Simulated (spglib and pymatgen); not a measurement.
Rb2Pb2O3 in I2₁3

Space group I2₁3 (No. 199); a = 8.7642 Å, b = 8.7642 Å, c = 8.7642 Å, α = 90.00°, β = 90.00°, γ = 90.00°

| atom | site | symmetry | x | y | z |
|---|---|---|---|---|---|
| Rb | 8a | .3. | 0.2342 | 0.2342 | 0.2342 |
| Pb | 8a | .3. | 0.0019 | 0.0019 | 0.0019 |
| O | 12b | 2.. | 0.0244 | 0.5000 | 0.2500 |

In the conventional cell, repeated periodically, the Pb atom at (0.0019, 0.0019, 0.0019) of the first cell is replaced by Sc; no atom relaxes.

Problem. Give the symmetry of the changed crystal and its independent sites.

Solution. Trigonal, point group 3 (order 3, from 12), Pearson symbol hR28. (No energy is implied.) Sites in one of the equivalent settings:

Space group R3, hexagonal axes (No. 146); a = b = 12.394 Å, c = 15.180 Å, α = β = 90.00°, γ = 120.00°

| atom | site | symmetry | x | y | z |
|---|---|---|---|---|---|
| Rb | 3a | 3. | 0.0000 | 0.0000 | 0.2342 |
| Rb | 9b | 1 | 0.1772 | 0.3228 | 0.0886 |
| Sc | 3a | 3. | 0.0000 | 0.0000 | 0.0019 |
| Pb | 9b | 1 | 0.3321 | 0.1679 | 0.1660 |
| O | 9b | 1 | 0.1748 | 0.0752 | 0.5752 |
| O | 9b | 1 | 0.2419 | 0.2337 | 0.2581 |
| Rb | 3a | 3. | 0.0000 | 0.0000 | 0.7342 |
| Rb | 9b | 1 | 0.0105 | 0.5211 | 0.2553 |
| Pb | 3a | 3. | 0.0000 | 0.0000 | 0.5019 |
| Pb | 9b | 1 | 0.1692 | 0.3346 | 0.3327 |
| O | 9b | 1 | 0.1748 | 0.0752 | 0.0752 |
| O | 9b | 1 | 0.6585 | 0.0915 | 0.0915 |

Coordinates from mp-1209489 of the Materials Project (computed, not measured). By spglib and pymatgen, symprec 0.01 Å.
